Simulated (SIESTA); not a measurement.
Worked example: relaxation of the atoms of a (100) slab of GeO2 (cut from a parent of space group no. 136; 12 atoms in the cell) in SIESTA.

Method of the run: GGA PBE, numerical atomic orbitals DZP, PseudoDojo PBE standard norm-conserving potentials (rewritten from UPF to PSML) run with SIESTA.

The change in words: 12 atoms deep slab; MD.TypeOfRun: default → FIRE; MD.Steps: default → 40; MD.MaxForceTol: default → 0.02 eV/Ang. Reference geometry:
```xyz
6
Lattice="4.4220 0.0000 0.0000 0.0000 2.8743 0.0000 0.0000 0.0000 17.9268" Properties=species:S:1:pos:R:3 pbc="T T T"
Ge     0.0000     0.0000    10.0689
Ge     2.2110     1.4371     7.8579
O      1.3531     0.0000     7.0000
O      0.8579     1.4371     9.2110
O      3.5641     1.4371    10.9268
O      3.0689     0.0000     8.7158
```

Reference input (self-consistent single point, DFT, GGA PBE, numerical atomic orbitals DZP, PseudoDojo PBE standard norm-conserving potentials (rewritten from UPF to PSML)): XC.functional = GGA; XC.authors = PBE; potentials = PseudoDojo PBE standard; PAO.BasisSize = DZP; PAO.EnergyShift = 0.005 Ry; MeshCutoff = 350 Ry; kgrid.MonkhorstPack = 3 4 1; OccupationFunction = FD; ElectronicTemperature = 0.05 eV; MaxSCFIterations = 150; SCF.Mixer.Method = Pulay; SCF.Mixer.Weight = 0.25. This run's input differs from it in these lines:

```diff
@@ -4,3 +4,3 @@
 
-NumberOfAtoms                6
+NumberOfAtoms                12
 NumberOfSpecies              2
@@ -14,3 +14,3 @@
      0.000000000    0.650000000    0.000000000
-     0.000000000    0.000000000    4.053999095
+     0.000000000    0.000000000    5.054005880
 %endblock LatticeVectors
@@ -18,8 +18,14 @@
 %block AtomicCoordinatesAndAtomicSpecies
-     0.000000000    0.000000000    0.561667000  1
-     0.500000000    0.500000000    0.438333000  1
-     0.306000000    0.000000000    0.390477000  2
-     0.194000000    0.500000000    0.513812000  2
-     0.806000000    0.500000000    0.609523000  2
-     0.694000000    0.000000000    0.486188000  2
+     0.000000000    0.000000000    0.450534000  1
+     0.500000000    0.500000000    0.351602000  1
+     0.306000000    0.000000000    0.313216000  2
+     0.194000000    0.500000000    0.412148000  2
+     0.806000000    0.500000000    0.488921000  2
+     0.694000000    0.000000000    0.389990000  2
+     0.000000000    0.000000000    0.648398000  1
+     0.500000000    0.500000000    0.549466000  1
+     0.306000000    0.000000000    0.511079000  2
+     0.194000000    0.500000000    0.610010000  2
+     0.806000000    0.500000000    0.686784000  2
+     0.694000000    0.000000000    0.587852000  2
 %endblock AtomicCoordinatesAndAtomicSpecies
@@ -45,2 +51,5 @@
 Diag.ParallelOverK           true
+MD.TypeOfRun                 FIRE
+MD.Steps                     40
+MD.MaxForceTol               0.02 eV/Ang
 WriteForces                  true
```

Log, with long lists cut:

```
        iscf     Eharris(eV)        E_KS(eV)     FreeEng(eV)     dDmax    Ef(eV) dHmax(eV)
   scf:    1   -13236.915806   -13298.288055   -13298.288055  1.704759 -6.160160  9.398950
   scf:    2   -13320.459806   -13311.728193   -13311.728193  0.209782 -6.439485  3.762770
   scf:    3   -13314.396287   -13313.479234   -13313.479234  0.110820 -6.153624  1.958666
   scf:    4   -13313.583917   -13313.536292   -13313.536292  0.023920 -6.218186  1.243162
   scf:    5   -13313.602465   -13313.574349   -13313.574349  0.039269 -6.385701  0.172299
   scf:    6   -13313.578775   -13313.576799   -13313.576799  0.009243 -6.386377  0.043364
   scf:    7   -13313.577246   -13313.577095   -13313.577095  0.003218 -6.379865  0.028304
   scf:    8   -13313.577129   -13313.577140   -13313.577140  0.001293 -6.374868  0.011387
   scf:    9   -13313.577149   -13313.577152   -13313.577152  0.000333 -6.373471  0.004468
   scf:   10   -13313.577154   -13313.577153   -13313.577153  0.000135 -6.372890  0.001277
   scf:   11   -13313.577154   -13313.577154   -13313.577154  0.000078 -6.372892  0.000118
SCF Convergence by DM+H criterion
max |DM_out - DM_in|         :     0.0000775499
max |H_out - H_in|      (eV) :     0.0001180619
SCF cycle converged after 11 iterations

Using DM_out to compute the final energy and forces

siesta: E_KS(eV) =           -13313.5772

siesta: E_KS - E_eggbox =    -13313.5772

siesta: Atomic forces (eV/Ang):
     1    0.404592   -0.000000    0.001920
   [... lines left out ...]
outcell: Cell volume (Ang**3)        :    284.0569
        iscf     Eharris(eV)        E_KS(eV)     FreeEng(eV)     dDmax    Ef(eV) dHmax(eV)
siesta: FreeEng =    -13314.686729
   [... lines left out ...]
siesta:     10    0.060064   -0.000000   -0.071268
siesta:     11   -0.051759    0.000000   -0.128996
siesta:     12   -0.037298   -0.000000   -0.068471
siesta: ----------------------------------------
siesta:    Tot    0.003796    0.000002    0.000000

siesta: Stress tensor (static) (eV/Ang**3):
siesta:    -0.009762    0.000000    0.000000
siesta:     0.000000   -0.010125    0.000000
siesta:     0.000000    0.000000    0.003104

siesta: Cell volume =        284.056881 Ang**3

siesta: Pressure (static):
siesta:                Solid            Molecule  Units
siesta:           0.00006093          0.00007677  Ry/Bohr**3
siesta:           0.00559418          0.00704901  eV/Ang**3
siesta:           8.96286959         11.29376539  kBar

siesta: Electric dipole (a.u.)  =    0.000000    0.000000    0.000000
siesta: Electric dipole (Debye) =    0.000000    0.000000    0.000000
```

The relaxation ended unconverged. 

The starting cell has typed, rounded lattice constants, without a prior relaxation at this level. The slab is cut from that crystal, and its faces start unrelaxed. Its lattice was rescaled by up to half a per cent. Values carry the incompleteness of an atom-centred basis.

Cost on one core of a shared machine: roughly 30 min.
